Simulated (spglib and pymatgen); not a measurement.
```cif
data_Ba4S16Tm8
_chemical_formula_sum 'Ba4 Tm8 S16'
_space_group_name_H-M_alt 'Pnma'
_space_group_IT_number 62
_space_group_name_Hall '-P 2ac 2n'
_cell_length_a 12.22418
_cell_length_b 3.99070
_cell_length_c 14.37434
_cell_angle_alpha 90.000
_cell_angle_beta 90.000
_cell_angle_gamma 90.000
loop_
_space_group_symop_operation_xyz
  'x, y, z'
  '-x, -y, -z'
  '-x+1/2, -y, z+1/2'
  'x+1/2, y, -z+1/2'
  'x+1/2, -y+1/2, -z+1/2'
  '-x+1/2, y+1/2, z+1/2'
  '-x, y+1/2, -z'
  'x, -y+1/2, z'
loop_
_atom_site_label
_atom_site_type_symbol
_atom_site_symmetry_multiplicity
_atom_site_Wyckoff_symbol
_atom_site_fract_x
_atom_site_fract_y
_atom_site_fract_z
_atom_site_occupancy
Ba1 Ba 4 c 0.24211 0.75000 0.33784 1
Tm1 Tm 4 c 0.06568 0.75000 0.10868 1
Tm2 Tm 4 c 0.42148 0.25000 0.10130 1
S1 S 4 c 0.20704 0.25000 0.15867 1
S2 S 4 c 0.12162 0.25000 0.47740 1
S3 S 4 c 0.02288 0.25000 0.71686 1
S4 S 4 c 0.41957 0.25000 0.42406 1
```

### Question
Do the factor-group analysis of the Γ-point phonons.

### Answer
Point group mmm, 28 atoms in the primitive cell, 84 modes. Γ = 14Ag + 7B1g + 14B2g + 7B3g + 7Au + 14B1u + 7B2u + 14B3u. Acoustic: B1u + B2u + B3u. IR active: 13B1u + 6B2u + 13B3u. Raman active: 14Ag + 7B1g + 14B2g + 7B3g. Silent: 7Au. (Labels as in phonopy's character tables, standard setting.)

Coordinates from mp-1193579 of the Materials Project (computed, not measured). Worked out with spglib and pymatgen to 0.01 Å.
